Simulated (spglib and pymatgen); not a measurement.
The cell below is in an arbitrary setting: basis, origin, orientation and order of atoms are not standard.

```cif
data_Mn2Na2O12W2Y2
_chemical_formula_sum 'Mn2 Na2 O12 W2 Y2'
_space_group_name_H-M_alt 'P 1'
_space_group_IT_number 1
_cell_length_a 5.67769
_cell_length_b 9.80940
_cell_length_c 7.88834
_cell_angle_alpha 65.466
_cell_angle_beta 43.966
_cell_angle_gamma 54.634
loop_
_space_group_symop_operation_xyz
  'x, y, z'
loop_
_atom_site_label
_atom_site_type_symbol
_atom_site_fract_x
_atom_site_fract_y
_atom_site_fract_z
_atom_site_occupancy
Mn1 Mn 0.35168 0.39108 0.21509 1
Mn2 Mn 0.86008 0.87708 0.72069 1
Na1 Na 0.56738 0.63308 0.71469 1
Na2 Na 0.55898 0.63508 0.22109 1
O1 O 0.23488 0.61358 0.63819 1
O2 O 0.84548 0.41878 0.87859 1
O3 O 0.87468 0.31118 0.53699 1
O4 O 0.42798 0.14098 0.83419 1
O5 O 0.86708 0.95698 0.39879 1
O6 O 0.67438 0.12718 0.10159 1
O7 O 0.30288 0.95518 0.49829 1
O8 O 0.03448 0.65458 0.29759 1
O9 O 0.34908 0.85898 0.90569 1
O10 O 0.50588 0.31298 0.43749 1
O11 O 0.73628 0.84938 0.05719 1
O12 O 0.17448 0.40918 0.03009 1
W1 W 0.86448 0.87758 0.20519 1
W2 W 0.32608 0.39058 0.73059 1
Y1 Y 0.14428 0.13588 0.23389 1
Y2 Y 0.17988 0.13228 0.70189 1
```

**Question.** Find the space group, the conventional cell and the occupied Wyckoff positions.

**Answer.** Monoclinic, point group 2, Pearson symbol mP20; the primitive cell holds 20 atoms. Sites, in one of the equivalent choices of origin:

Space group P2₁ (No. 4); a = 5.476 Å, b = 5.678 Å, c = 7.999 Å, α = γ = 90.00°, β = 90.14°

```tsv
atom	site	symmetry	x	y	z
Na	2a	1	0.2532	0.7375	0.0010
Y	2a	1	0.7340	0.3364	0.4982
Mn	2a	1	0.2472	0.2802	0.7570
W	2a	1	0.2373	0.2696	0.2435
O	2a	1	0.5691	0.0452	0.6771
O	2a	1	0.5304	0.0787	0.3211
O	2a	1	0.9378	0.4361	0.2249
O	2a	1	0.0893	0.9652	0.2153
O	2a	1	0.1337	0.2255	0.4931
O	2a	1	0.3297	0.3090	0.0205
```

The structure is the DFT-relaxed one (GGA, GGA+U or r2SCAN) of Materials Project entry mp-1105401. Analysis: spglib and pymatgen, 0.01 Å.
